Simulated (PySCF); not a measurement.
Gas-phase reaction: 2 BF2OH → 2 BF + 2 OH + F2

Energies from PySCF, thermal terms from the rigid-rotor harmonic-oscillator model, ideal gas at 1 bar. † marks an energy on the PBE0/def2-TZVP geometry and frequencies; other levels use their own. MP2 freezes the core. Open shells (unrestricted): OH (multiplicity 2, electronic degeneracy 4); the rest are closed-shell singlets. Spin-orbit splitting is ignored; it lowers the true energy and changes the entropy of OH. B3LYP is the form with VWN-RPA correlation. BF2OH: computed as isolated molecules; such fragments, hydroxides, amides, oligomers or adducts are transient or little studied in the gas. MP2 isn't extrapolated to the basis-set limit; its ΔH°(298 K) is 2163.3 kJ in def2-SVP and 2141.1 kJ in def2-TZVPP. The harmonic model lacks anharmonicity and excited electronic states, which grow with temperature; levels with a mode under 35 cm⁻¹ are left out. Internal rotation in BF2OH is treated as a harmonic vibration of one conformer, which makes the entropy rough.

| level | ΔE electronic, kJ | ΔH°(298 K), kJ | ΔS°(298 K), J/K | ΔG°(2500 K), kJ |
|---|---|---|---|---|
| B3LYP/def2-TZVP† | 2066 | 2023 | 426 | 963 |
| HF/def2-TZVP† | 1918 | 1875 | 426 | 815 |
| MP2/def2-TZVPP† | 2184 | 2141 | 426 | 1081 |
| PBE/def2-SVP | 2161 | 2118 | 426 | 1060 |
| PBE/def2-TZVP† | 2085 | 2042 | 426 | 982 |
| LDA/def2-TZVP† | 2329 | 2286 | 426 | 1225 |
| ωB97M-V/def2-TZVP† | 2086 | 2042 | 426 | 982 |
| ωB97X-V/def2-TZVP† | 2088 | 2045 | 426 | 985 |
ΔH° is lowest at HF/def2-TZVP† and highest at LDA/def2-TZVP†. No reference value is set beside these.
